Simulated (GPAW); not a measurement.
# Screening of a field by Al2Se2 monolayer, part 2 of 2

How does Al2Se2 monolayer screen a perpendicular field?

GPAW 26.7.0; GPAW, PAW setups; layer in a repeated cell with vacuum, relaxation of atoms and in-plane cell (the session's first sound run).

So far. Step 8 (In a field): The dipole is now 0.0460 e Å, against -2.4e-5 in the run without a field.

## (9) In a field

Level of this step: GPAW, PAW setups; slab in vacuum (GPAW).

File run.py:

```python
import json
import numpy as np
from ase import Atoms
from gpaw import GPAW, PW
from gpaw.external import ConstantElectricField

slab = Atoms(
    ['Se', 'Al', 'Al', 'Se'],
    positions=[
        [-0.00000, 2.18037, 9.00000],
        [0.00000, -0.00000, 10.16727],
        [0.00000, -0.00000, 12.75082],
        [-0.00000, 2.18037, 13.91808]],
    cell=[[3.77651, 0.0, 0.0], [-1.88825, 3.27055, 0.0], [0.0, 0.0, 22.9181]],
    pbc=[True, True, False])

slab.calc = GPAW(mode=PW(400), xc='PBE', kpts={'size': (9, 9, 1), 'gamma': True},
                 occupations={'name': 'fermi-dirac', 'width': 0.05}, nbands='200%',
                 convergence={'density': 1e-05}, maxiter=200,
                 poissonsolver={'dipolelayer': 'xy'},
                 external=ConstantElectricField(0.2, [0, 0, 1]),
                 symmetry={'tolerance': 1e-3}, txt='slab.txt')
result = {}
energy = slab.get_potential_energy()
fermi = slab.calc.get_fermi_level()
v = slab.calc.get_electrostatic_potential().mean((0, 1)) - fermi
n = slab.calc.get_pseudo_density().mean((0, 1))
L = slab.cell[2, 2]
z = np.arange(len(v)) * L / len(v)
low, high = slab.positions[:, 2].min(), slab.positions[:, 2].max()
below, above = np.interp([low - 6.8, high + 6.8], z, v)
slopes = [np.interp(x, z, np.gradient(v, z)) for x in (low - 6.8, high + 6.8)]
eps = np.array([[slab.calc.get_eigenvalues(k, s) for k in range(len(slab.calc.get_ibz_k_points()))]
                for s in range(slab.calc.get_number_of_spins())]) - fermi
top, bottom = eps[eps < 0].max(), eps[eps > 0].min()
dipole = slab.get_dipole_moment()[2]
print(f'energy {energy:.4f} eV, Fermi level {fermi:.4f} eV, dipole {dipole:.5f} e A')
print(f'potential 6.8 A off the faces, from the Fermi level: lower {below:.4f} eV, upper {above:.4f} eV')
print(f'slope of the potential there: lower {slopes[0]:.5f}, upper {slopes[1]:.5f} eV/A')
print(f'nearest levels on the mesh: {top:.4f} and {bottom:.4f} eV')
print('magnetic moment', round(slab.get_magnetic_moment(), 3))
result.update(energy=energy, fermi=fermi, dipole=dipole, below=below, above=above, slopes=slopes, edges=[top, bottom],
              z=z.tolist(), v=v.tolist(), n=n.tolist(), positions=slab.positions.tolist(),
              forces=slab.get_forces(apply_constraint=False).tolist(), moments=slab.get_magnetic_moments().tolist())
json.dump(result, open('result.json', 'w'))
```

Run with:

```
> OMP_NUM_THREADS=1 OPENBLAS_NUM_THREADS=1 python run.py
```

Log:

```text
energy -17.3051 eV, Fermi level -1.4866 eV, dipole 0.09208 e A
potential 6.8 A off the faces, from the Fermi level: lower 5.4829 eV, upper 4.1338 eV
slope of the potential there: lower -0.00003, upper 0.00000 eV/A
nearest levels on the mesh: -1.0342 and 1.0043 eV
magnetic moment 0.0
```

Elapsed: 47 s, on 1 thread of Intel Xeon Platinum 8488C (Sapphire Rapids), shared host; peak memory 0.29 GiB.

The dipole is now 0.0921 e Å, against -2.4e-5 in the run without a field.

## (10) Field on

run.py, as its differences from that of step 9:

```diff
@@ -20,3 +20,3 @@
                  poissonsolver={'dipolelayer': 'xy'},
-                 external=ConstantElectricField(0.2, [0, 0, 1]),
+                 external=ConstantElectricField(0.3, [0, 0, 1]),
                  symmetry={'tolerance': 1e-3}, txt='slab.txt')
```

Log:

```text
energy -17.3166 eV, Fermi level -1.4920 eV, dipole 0.13816 e A
potential 6.8 A off the faces, from the Fermi level: lower 5.8272 eV, upper 3.8029 eV
slope of the potential there: lower -0.00004, upper -0.00001 eV/A
nearest levels on the mesh: -1.0310 and 1.0057 eV
magnetic moment 0.0
```

The job ended after 48 s (1 thread; peak memory 0.29 GiB).

Table of electrostatic potential energy of an electron (without an applied field's), less the Fermi level, planar mean by z:

z (Å), electrostatic potential energy of an electron (without an applied field's), less the Fermi level, planar mean (eV) and a bar from the least value:
```
        0        4.8 #############################
        1        5.8 ##############################
        2        5.8 ##############################
        3        5.8 ##############################
        4        5.8 ##############################
        5        5.8 ##############################
        6        5.8 ##############################
        7        5.7 ##############################
        8        3.5 ###########################
        9      -15.4 #
       10       -8.3 ###########
       11        0.4 #######################
       12       -0.5 #####################
       13       -8.8 ##########
       14      -16.0 
       15        2.1 #########################
       16        3.7 ###########################
       17        3.8 ###########################
       18        3.8 ###########################
       19        3.8 ###########################
       20        3.8 ###########################
       21        3.8 ###########################
       22        3.8 ###########################
```

The dipole is now 0.138 e Å, against -2.4e-5 in the run without a field.

## (11) The series

The members are put on one axis.

This step: induced dipole against applied field (GPAW 26.7.0).

The dipole along the normal by field:

| field (V/Å) | dipole along the normal (e·Å) |
| --- | --- |
| -0.200 | -0.0921 |
| -0.100 | -0.0460 |
| -0.050 | -0.0230 |
| 0.000 | -2.4e-5 |
| 0.050 | 0.0230 |
| 0.100 | 0.0460 |
| 0.200 | 0.0921 |
| 0.300 | 0.138 |

## (12) What came out

* work function, both faces (Fermi level placed in the gap by the smearing): 4.80 eV
* ionisation energy from the upper face (highest filled level on the mesh): 5.84 eV
* electron affinity from the upper face (lowest empty Kohn-Sham level on the mesh): 3.80 eV
* dipole along the normal: -2.4e-5 e Å, near the numerical noise
* induced dipole per field: 0.460 e Å per V/Å
* out-of-plane polarisability per area, α/(ε0 A): 6.75 Å

What this shows: The field induces 0.460 e Å per V/Å, a polarisable thickness α/(ε0 A) of 6.75 Å beside 4.92 Å between the outermost nuclei. A perfect conductor would give the distance between its two image planes; a dielectric of thickness t gives t(1 - 1/ε). The levels nearest the Fermi level on the mesh lie 2.04 eV apart, so the slab is gapped there: the smearing puts the Fermi level inside the gap, and from either face the ionisation energy is the work function plus 1.0 eV. Both are Kohn-Sham levels on the mesh, and semilocal gaps are too small, so the affinity tends to come out too large and the ionisation energy too small. The induced dipole is linear in the field over this range. The layer's cell and atoms come from the relaxation; spin-orbit coupling and temperature are left out.

[Logs are printed without paths, hosts, clocks, repeated set-up lines and the standing remarks that a program may print on its own settings, such as how far it seeks lower states.]

[Hosts, paths, dates, database ids (printed as entryN), source tags and the programs' standing remarks are cut or masked in the printed files.]
